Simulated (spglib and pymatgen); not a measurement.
```cif
data_Cl28Dy8Rb4
_chemical_formula_sum 'Rb4 Dy8 Cl28'
_space_group_name_H-M_alt 'Pnma'
_space_group_IT_number 62
_space_group_name_Hall '-P 2ac 2n'
_cell_length_a 13.10375
_cell_length_b 6.94804
_cell_length_c 12.61533
_cell_angle_alpha 90.000
_cell_angle_beta 90.000
_cell_angle_gamma 90.000
loop_
_atom_site_label
_atom_site_type_symbol
_atom_site_symmetry_multiplicity
_atom_site_Wyckoff_symbol
_atom_site_fract_x
_atom_site_fract_y
_atom_site_fract_z
_atom_site_occupancy
Rb1 Rb 4 c 0.04021 0.25000 0.19615 1
Dy1 Dy 4 c 0.24818 0.25000 0.84286 1
Dy2 Dy 4 c 0.23800 0.25000 0.53983 1
Cl1 Cl 8 d 0.12973 0.00984 0.96045 1
Cl2 Cl 8 d 0.12161 0.01047 0.42172 1
Cl3 Cl 4 c 0.10634 0.75000 0.18883 1
Cl4 Cl 8 d 0.17413 0.00784 0.69287 1
```

With the formal charges Rb +1, Dy +3, Cl -1, give the electrostatic site potentials and the Ewald energy per formula unit.

Ewald energy -101.65 eV per RbDy2Cl7 (-9808 kJ/mol). Potentials: Rb (4c) -9.00 V, Dy (4c at 0.248, 0.250, 0.843) -21.29 V, Dy (4c at 0.238, 0.250, 0.540) -21.35 V, Cl (8d at 0.130, 0.010, 0.960) 9.53 V, Cl (8d at 0.122, 0.010, 0.422) 9.35 V, Cl (4c) 9.14 V, Cl (8d at 0.174, 0.008, 0.693) 9.74 V (zero of potential: the cell average). This is the point-charge term alone, without repulsion, polarisation or covalency.

The structure is the DFT-relaxed one (GGA, GGA+U or r2SCAN) of Materials Project entry mp-28094. By spglib and pymatgen, symprec 0.01 Å.
